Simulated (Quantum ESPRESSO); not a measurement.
## NdTlTe2: which magnetic order is lowest

Wanted: the moments of NdTlTe2 and the energy of each order that was tried.

Program: Quantum ESPRESSO 7.5. Level of theory: PBE; plane waves with SSSP 1.3 efficiency PBE potentials, no spin-orbit coupling. Results are calculated unless marked as measured.

Most raw output is cut from this account.

## Step 1: The structure

The structure is trigonal, space group R-3m (No. 166). Conventional cell: a = 4.581 Å, b = 4.581 Å, c = 24.319 Å, α = 90.00°, β = 90.00°, γ = 120.00°. Nd has 6 Te at 3.20 Å nearest. Nearest to Tl lie 6 Te at 3.48 Å. Nearest to Te lie 3 Nd at 3.20 Å and 3 Tl at 3.48 Å. Farther neighbours and most contacts between anions are not listed.

The cell comes from Materials Project 2023-11-01, a database of computed structures, and need not be the stable phase.

## Step 2: Run 1, typed as ferro +

The signs are those of the starting moments on the seeded atoms, the atoms that are given a moment.

Input file pw.in:

```
&CONTROL
  calculation = 'scf'
  prefix = 'pwscf'
  outdir = './tmp'
  pseudo_dir = './pseudo'
  disk_io = 'nowf'
/
&SYSTEM
  ibrav = 0
  nat = 4
  ntyp = 3
  ecutwfc = 50
  ecutrho = 400
  nbnd = 29
  occupations = 'smearing'
  smearing = 'fd'
  degauss = 0.00999582
  nspin = 2
  starting_magnetization(1) = 0.2143
  starting_magnetization(2) = 0
  starting_magnetization(3) = 0
/
&ELECTRONS
  conv_thr = 8d-09
  electron_maxstep = 150
  mixing_beta = 0.3
/
ATOMIC_SPECIES
Nd    144.2420 Nd.paw.z_14.atompaw.wentzcovitch.v1.2.upf
Tl    204.3800 Tl_pbe_v1.2.uspp.F.UPF
Te    127.6000 Te_pbe_v1.uspp.F.UPF
CELL_PARAMETERS angstrom
   2.2904453983    1.3223892673    8.1063866967
  -2.2904453983    1.3223892673    8.1063866967
   0.0000000000   -2.6447785346    8.1063866967
ATOMIC_POSITIONS crystal
Nd      0.0000000000    0.0000000000    0.0000000000
Tl      0.5000000000    0.5000000000    0.5000000000
Te      0.7404891800    0.7404891800    0.7404891800
Te      0.2595108200    0.2595108200    0.2595108200
K_POINTS automatic
6 6 6 0 0 0
```

On the command line:

```bash
$ OMP_NUM_THREADS=1 mpirun -n 4 pw.x -nk 4 -in pw.in > pw.out
```

It took 4.5 min on 4 MPI ranks of AMD EPYC 9R45, shared host; peak memory 2.3 GiB.

Spin moment in the atom's sphere by atom:

```csv
atom,spin moment in the atom's sphere (μB)
Nd1,3.23
Tl2,-0.01
Te3,-0.08
Te4,-0.08
```

Numbers from this step:

```
smearing term TS       : 0.2804 eV
magnetization          : 3.079 μB
absolute magnetization : 3.552 μB
final state            : ferromagnetic
```

Spin density in the ac plane of the conventional cell at fractional y = 0.000, with atoms of Nd and Tl and Te within 0.2 Å of it.

Ten even steps from '_' (0.0 e/Å³) to '@' (2.3 e/Å³), each cell a mean:
```
**--____________________..++
____________________________
____________________________
____________________________
____________________________
____________________________
____________________________
____________________________
____________________________
____________________________
____________________________
____________________________
____________________________
____________________________
____________________________
____________________________
____________________________
____________________________
____________________________
____________________________
____________________________
____________________________
____________________________
@@++..__________________::%%
```
Columns run along a (4.6 Å), rows up along c (24.3 Å), edges of the conventional cell, whose origin can differ from the input's. Atoms in or near the plane, at fractional coordinates: Nd at (0.00, 0.00), Tl at (0.00, 0.50), Te at (0.00, 0.74), Te at (0.00, 0.26).

Valence density in the ac plane of the conventional cell at fractional y = 0.000, with atoms of Nd and Tl and Te within 0.2 Å of it. It is the smooth field of the valence electrons, not physical close to the nuclei.

Values in e/Å³, 24 rows by 14 columns, each cell a mean:
```
3.1 2.3 1.1 0.3 0.1 0.1 0.1 0.1 0.1 0.1 0.2 0.6 1.7 2.8
0.1 0.1 0.1 0.1 0.1 0.2 0.2 0.2 0.2 0.2 0.1 0.1 0.1 0.1
0.0 0.0 0.0 0.0 0.1 0.1 0.1 0.2 0.1 0.1 0.1 0.0 0.0 0.0
0.0 0.0 0.0 0.0 0.1 0.1 0.1 0.2 0.1 0.1 0.0 0.0 0.0 0.0
0.1 0.1 0.1 0.1 0.1 0.1 0.1 0.1 0.1 0.1 0.1 0.1 0.1 0.1
0.3 0.4 0.4 0.3 0.1 0.1 0.0 0.0 0.1 0.1 0.2 0.4 0.4 0.4
0.3 0.3 0.5 0.4 0.2 0.1 0.1 0.0 0.1 0.1 0.3 0.5 0.4 0.3
0.3 0.2 0.2 0.1 0.1 0.1 0.1 0.1 0.1 0.1 0.1 0.2 0.2 0.2
0.0 0.0 0.0 0.1 0.1 0.1 0.2 0.2 0.2 0.1 0.1 0.0 0.0 0.0
0.0 0.0 0.0 0.1 0.1 0.2 0.2 0.3 0.2 0.2 0.1 0.1 0.0 0.0
0.2 0.2 0.1 0.1 0.1 0.1 0.1 0.1 0.1 0.1 0.1 0.1 0.1 0.2
1.7 3.2 1.4 0.4 0.1 0.1 0.0 0.0 0.0 0.1 0.2 0.7 2.4 2.8
2.3 2.5 1.0 0.3 0.1 0.1 0.0 0.0 0.0 0.1 0.2 0.6 1.8 2.7
0.1 0.1 0.1 0.1 0.1 0.1 0.2 0.2 0.1 0.1 0.1 0.1 0.1 0.1
0.0 0.0 0.0 0.1 0.1 0.2 0.2 0.3 0.2 0.2 0.1 0.1 0.0 0.0
0.0 0.0 0.0 0.1 0.1 0.1 0.2 0.2 0.2 0.1 0.1 0.1 0.0 0.0
0.3 0.3 0.2 0.2 0.1 0.1 0.1 0.1 0.1 0.1 0.1 0.2 0.3 0.3
0.3 0.3 0.5 0.4 0.2 0.1 0.1 0.0 0.1 0.1 0.3 0.5 0.4 0.2
0.4 0.4 0.4 0.2 0.1 0.1 0.0 0.0 0.1 0.1 0.2 0.3 0.4 0.4
0.1 0.1 0.1 0.1 0.1 0.1 0.1 0.1 0.1 0.1 0.1 0.1 0.1 0.1
0.0 0.0 0.0 0.0 0.1 0.1 0.1 0.1 0.1 0.1 0.0 0.0 0.0 0.0
0.0 0.0 0.0 0.1 0.1 0.1 0.2 0.2 0.1 0.1 0.1 0.0 0.0 0.0
0.2 0.2 0.1 0.1 0.1 0.2 0.2 0.2 0.2 0.1 0.1 0.1 0.1 0.2
3.9 2.9 1.4 0.4 0.1 0.1 0.1 0.1 0.1 0.1 0.2 0.8 2.2 3.6
```
Columns run along a (4.6 Å), rows up along c (24.3 Å), edges of the conventional cell, whose origin can differ from the input's. Atoms in or near the plane, at fractional coordinates: Nd at (0.00, 0.00), Tl at (0.00, 0.50), Te at (0.00, 0.74), Te at (0.00, 0.26).

## Step 3: Run 2 (antiferro q=(0,0,1/2) +−)

This order needs a doubled cell of 8 atoms. The wavevector q is in fractions of the reciprocal vectors of the crystal's primitive cell, as the cells of these inputs are built from it; moments change sign between cells as cos(2π q·R).

Input file pw.in:

```
&CONTROL
  calculation = 'scf'
  prefix = 'pwscf'
  outdir = './tmp'
  pseudo_dir = './pseudo'
  disk_io = 'nowf'
/
&SYSTEM
  ibrav = 0
  nat = 8
  ntyp = 4
  ecutwfc = 50
  ecutrho = 400
  nbnd = 51
  occupations = 'smearing'
  smearing = 'fd'
  degauss = 0.00999582
  nspin = 2
  starting_magnetization(1) = 0.2143
  starting_magnetization(2) = -0.2143
  starting_magnetization(3) = 0
  starting_magnetization(4) = 0
/
&ELECTRONS
  conv_thr = 1.6d-08
  electron_maxstep = 150
  mixing_beta = 0.3
/
ATOMIC_SPECIES
Nd1   144.2420 Nd.paw.z_14.atompaw.wentzcovitch.v1.2.upf
Nd2   144.2420 Nd.paw.z_14.atompaw.wentzcovitch.v1.2.upf
Tl    204.3800 Tl_pbe_v1.2.uspp.F.UPF
Te    127.6000 Te_pbe_v1.uspp.F.UPF
CELL_PARAMETERS angstrom
   2.2904453983    1.3223892673    8.1063866967
  -2.2904453983    1.3223892673    8.1063866967
   0.0000000000   -5.2895570692   16.2127733934
ATOMIC_POSITIONS crystal
Nd1     0.0000000000    0.0000000000    0.0000000000
Nd2     0.0000000000    0.0000000000    0.5000000000
Tl      0.5000000000    0.5000000000    0.2500000000
Tl      0.5000000000    0.5000000000    0.7500000000
Te      0.7404891800    0.7404891800    0.3702445900
Te      0.7404891800    0.7404891800    0.8702445900
Te      0.2595108200    0.2595108200    0.1297554100
Te      0.2595108200    0.2595108200    0.6297554100
K_POINTS automatic
6 6 3 0 0 0
```

The job ended after 35 min (4 MPI ranks; peak memory 4.6 GiB).

Residual by cycle:

cycle, log10 residual and a bar from the least value:
```
        1        2.1 #########################
       10        2.2 ##########################
       19        3.1 ##############################
       28        2.5 ###########################
       37        3.1 ##############################
       46        2.2 ##########################
       55        2.5 ###########################
       64        1.8 #######################
       73        0.3 ################
       82       -2.2 ####
       91       -2.3 ###
      100       -3.0
```

The run was cut off at its time limit.

After 100 cycles the residual stands at 0.0011.

## Step 4: Run 3, typed as no spin polarisation

Input file pw.in:

```
&CONTROL
  calculation = 'scf'
  prefix = 'pwscf'
  outdir = './tmp'
  pseudo_dir = './pseudo'
  disk_io = 'nowf'
/
&SYSTEM
  ibrav = 0
  nat = 4
  ntyp = 3
  ecutwfc = 50
  ecutrho = 400
  nbnd = 28
  occupations = 'smearing'
  smearing = 'fd'
  degauss = 0.00999582
/
&ELECTRONS
  conv_thr = 8d-09
  electron_maxstep = 150
  mixing_beta = 0.3
/
ATOMIC_SPECIES
Nd    144.2420 Nd.paw.z_14.atompaw.wentzcovitch.v1.2.upf
Tl    204.3800 Tl_pbe_v1.2.uspp.F.UPF
Te    127.6000 Te_pbe_v1.uspp.F.UPF
CELL_PARAMETERS angstrom
   2.2904453983    1.3223892673    8.1063866967
  -2.2904453983    1.3223892673    8.1063866967
   0.0000000000   -2.6447785346    8.1063866967
ATOMIC_POSITIONS crystal
Nd      0.0000000000    0.0000000000    0.0000000000
Tl      0.5000000000    0.5000000000    0.5000000000
Te      0.7404891800    0.7404891800    0.7404891800
Te      0.2595108200    0.2595108200    0.2595108200
K_POINTS automatic
6 6 6 0 0 0
```

Run time: 78 s. Hardware: 4 MPI ranks; peak memory 2 GiB.

This step gave:

* smearing term TS: 0.9482 eV
* final state: non-magnetic (no spin polarisation)

## Step 5: What a mistake does

As a test, an input with a fault in it is run.

Edit pw.in of step 4 so:

```diff
@@ -11,5 +11,6 @@
   ntyp = 3
+  input_dft = 'pbe96x'
   ecutwfc = 50
   ecutrho = 400
-  nbnd = 28
+  nbnd = 29
   occupations = 'smearing'
@@ -17,2 +18,6 @@
   degauss = 0.00999582
+  nspin = 2
+  starting_magnetization(1) = 0.2143
+  starting_magnetization(2) = 0
+  starting_magnetization(3) = 0
 /
@@ -20,3 +25,3 @@
   conv_thr = 8d-09
-  electron_maxstep = 150
+  electron_maxstep = 100
   mixing_beta = 0.3
```

It took 2.4 min on 4 MPI ranks; peak memory 2 GiB; 9.5 min of CPU time.

Convergence was reached, yet the input spoils the result.

The fault in the input: a mistyped functional, which the program reads as gradient terms without local exchange and correlation.

Side by side:

```csv
quantity,this run,same start on sound input,difference
largest moment (μB),0,3.2263,-3.23
magnetization (μB),0,3.079,-3.08
absolute magnetization (μB),0,3.552,-3.55
```

The two runs differ clearly in the largest moment: 0 μB against 3.23 μB.

## Step 6: Ranking

An order is kept where moments of 0.15 μB or more survive with the typed signs; meshes match where a doubled cell samples the same k points as the first cell.

Orders:

```csv
start,final state,typed order kept,energy over the lowest (meV a seeded atom),largest site moment (μB),net moment (μB a cell of the first run),mesh matched,CPU time (s)
ferro +,ferromagnetic,yes,0,3.226,3.079,yes,1087
no spin polarisation,non-magnetic,-,1455,0,0,yes,309.9
```

## Step 7: Summary of results

```yaml
state_of_the_parallel_start: ferromagnetic (from ferro +)
largest_site_moment: 3.23 μB
state_without_moments: 1455 meV a seeded atom higher
```

No opposed start converged, so the orders are not ranked. Open 4f shells have many stationary orbital fillings, so the state need not be the lowest, and spin-only moments miss the orbital part. Without a U the 4f states are treated as itinerant, which they seldom are. Energies are free energies at an electronic temperature of 1580 K, which lowers moments and differences where the moments are itinerant.

[Logs and program files are shortened in this print: banners, set-up blocks, solver, clock and traceback lines can be left out without a mark of their own.]

[Logs are printed without paths, hosts, clocks, repeated set-up lines and the standing remarks that a program may print on its own settings, such as how far it seeks lower states.]

[Hosts, paths, dates, database ids (printed as entryN), source tags and the programs' standing remarks are cut or masked in the printed files.]

[Where a cell is said to come from a database of computed structures, the database is the Materials Project.]
